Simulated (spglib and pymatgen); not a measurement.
Simulated powder pattern, Cu Kα, λ = 1.54184 Å (kinematic, ideal powder, no thermal factors, no anomalous dispersion; the 14 strongest lines at most, above 1 %, up to 2θ = 90°):

```csv
2θ (°),I/Imax (%)
27.76,100
39.67,77
49.11,27
57.35,13
64.89,35
71.99,26
85.47,8.5
```

Task: Pick the candidate that matches the pattern.
A. CdTe, F-43m (No. 216), a = b = c = 6.5642 Å, α = β = γ = 90.00°
B. CeTe, Fm-3m (No. 225), a = b = c = 6.4262 Å, α = β = γ = 90.00°
C. Ce3Te4, I-43d (No. 220), a = b = c = 9.6814 Å, α = β = γ = 90.00°
D. CeO, Fm-3m (No. 225), a = b = c = 4.9663 Å, α = β = γ = 90.00°

Result: B, CeTe, Fm-3m (No. 225), a = b = c = 6.4262 Å, α = β = γ = 90.00°

Other candidates: CdTe, DFT-relaxed, Materials Project mp-406; Ce3Te4, DFT-relaxed, Materials Project mp-22422; CeO, DFT-relaxed, Materials Project mp-10688.

Structure: Materials Project mp-1525, relaxed with DFT. (spglib and pymatgen; tolerance 0.01 Å.)
